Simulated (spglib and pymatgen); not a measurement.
```
CELL_PARAMETERS angstrom
      4.70368     0.00000     0.00000
      0.00000     4.70368     0.00000
      0.00000     0.00000     7.51787
ATOMIC_POSITIONS crystal
  Ce 0.00000 0.00000 0.00000
  In 0.50000 0.00000 0.69616
  In 0.50000 0.00000 0.30384
  In 0.00000 0.50000 0.69616
  In 0.00000 0.50000 0.30384
  In 0.50000 0.50000 0.00000
  Ir 0.00000 0.00000 0.50000
```

Q: Compute the reciprocal basis b1, b2, b3 (a_i·b_j = 2π δ_ij).

A: rows in 1/Å:
```
1.3358  0.0000  0.0000
0.0000  1.3358  0.0000
0.0000  0.0000  0.8358
```

Zone volume 1.491 Å⁻³.

Q: How many irreducible k-points remain of a Γ-centred 8×8×6 mesh, with time reversal?

A: 60 of 384.

Structure: Materials Project mp-20975, relaxed with DFT. Worked out with spglib and pymatgen to 0.01 Å.
